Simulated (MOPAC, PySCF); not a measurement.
Constitutional and geometric isomers with formula C2H2Cl2. Isolated molecules, 0 K electronic values unless said otherwise. Strings in code marks are SMILES.

Quantity: electronic energy of isomers of C2H2Cl2 relative to `Cl/C=C\Cl`, in kcal/mol. Semi-empirical values (MOPAC) are differences of heats of formation.

Level 1: PBE-D3(BJ)/def2-TZVP // r2SCAN-D4/def2-TZVP (PySCF)
Level 2: B3LYP/3-21G // r2SCAN-D4/def2-TZVP (PySCF)
Level 3: frozen-core MP2/6-31G* // r2SCAN-D4/def2-TZVP (PySCF)
Level 4: PM7 // r2SCAN-D4/def2-TZVP (MOPAC)

```csv
species,level 1,level 2,level 3,level 4
`Cl/C=C/Cl`,0.67,-0.55,0.45,-0.52
```
